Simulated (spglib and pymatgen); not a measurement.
**ErMnGe in Pnma**

```cif
data_Er4Ge4Mn4
_chemical_formula_sum 'Er4 Mn4 Ge4'
_space_group_name_H-M_alt 'Pnma'
_space_group_IT_number 62
_space_group_name_Hall '-P 2ac 2n'
_cell_length_a 7.00165
_cell_length_b 4.06902
_cell_length_c 7.91513
_cell_angle_alpha 90.000
_cell_angle_beta 90.000
_cell_angle_gamma 90.000
loop_
_atom_site_label
_atom_site_type_symbol
_atom_site_symmetry_multiplicity
_atom_site_Wyckoff_symbol
_atom_site_fract_x
_atom_site_fract_y
_atom_site_fract_z
_atom_site_occupancy
Er1 Er 4 c 0.02575 0.25000 0.68013 1
Mn1 Mn 4 c 0.13244 0.25000 0.05360 1
Ge1 Ge 4 c 0.27420 0.25000 0.37852 1
```

Q: What layers does a cut along (001) meet, and what is the surface unit cell?

A: Surface mesh 4.069 Å × 7.002 Å, angle 90.0°, area 28.49 Å². The stacking repeats (up to a lateral shift) every 7.915 Å. Layers (atoms within 0.1 Å grouped), per mesh:

| layer | height (Å) | atoms | gap to next (Å) |
|---|---|---|---|
| 1 | 0.00 | Er | 0.46 |
| 2 | 0.46 | Ge | 0.54 |
| 3 | 1.00 | Mn | 0.85 |
| 4 | 1.85 | Mn | 0.54 |
| 5 | 2.39 | Ge | 0.46 |
| 6 | 2.85 | Er | 1.11 |
| 7 | 3.96 | Er | 0.46 |
| 8 | 4.42 | Ge | 0.54 |
| 9 | 4.96 | Mn | 0.85 |
| 10 | 5.81 | Mn | 0.54 |
| 11 | 6.34 | Ge | 0.46 |
| 12 | 6.81 | Er | 1.11 |

Coordinates from mp-20172 of the Materials Project (computed, not measured). By spglib and pymatgen, symprec 0.01 Å.
